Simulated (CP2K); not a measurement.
Band structure of TePd (P1, 4 atoms in the cell).

```
TePd
1.0
    4.18201     0.00000     0.00000
   -2.09101     3.62173     0.00000
    0.00000     0.00000     5.73800
Te Pd
2 2
Direct
  0.32786   0.67168   0.24168
  0.67485   0.32971   0.75134
  0.99986   0.99754   0.00645
  0.99743   0.00107   0.50053
```

Computed with PBEsol, GPW, DZVP-MOLOPT-SR-GTH basis, GTH-PBE potentials (GTH_POTENTIALS) (CP2K).

Settings: CUTOFF = 500 Ry; REL_CUTOFF = 50 Ry; SMEAR/METHOD = FERMI_DIRAC; ELECTRONIC_TEMPERATURE = 580.23 K; KPOINTS/SCHEME = MONKHORST-PACK 5 5 3; XC_FUNCTIONAL = PBE:PBESOL; Te/BASIS_SET = DZVP-MOLOPT-SR-GTH-q6; Te/POTENTIAL = GTH-PBE-q6; Pd/BASIS_SET = DZVP-MOLOPT-SR-GTH-q18; Pd/POTENTIAL = GTH-PBE-q18; METHOD = GPW; EPS_DEFAULT = 1e-10; EXTRAPOLATION = USE_GUESS; NGRIDS = 5.

The starting cell comes from a database of computed structures (which also holds hypothetical and non-ambient phases and stackings), without a prior relaxation at this level. Its atoms were displaced at random from the sites of space group no. 194. Spin-orbit coupling is off. Spin polarisation is off. Values carry the incompleteness of an atom-centred basis. The potentials were made for another functional than the one used.

Levels in eV from the Fermi level, bands 21 to 26:
```tsv
point	21	22	23	24	25	26
Γ	-1.31	-1.07	-0.41	0.34	1.53	1.72
M	-2.37	-2.22	-2.18	-1.65	0.65	2.09
K	-2.27	-2.23	-1.31	-1.14	-0.61	-0.58
A	-2.03	-1.88	0.68	0.69	0.76	0.77
L	-2.70	-2.53	-0.63	-0.44	0.31	0.36
H	-2.38	-2.35	-2.03	-1.96	1.88	1.92
```

Bands cross the Fermi level along this path, so the cell is metallic at this level.

Higher empty bands are left out: an atom-centred basis made for the valence describes them poorly.
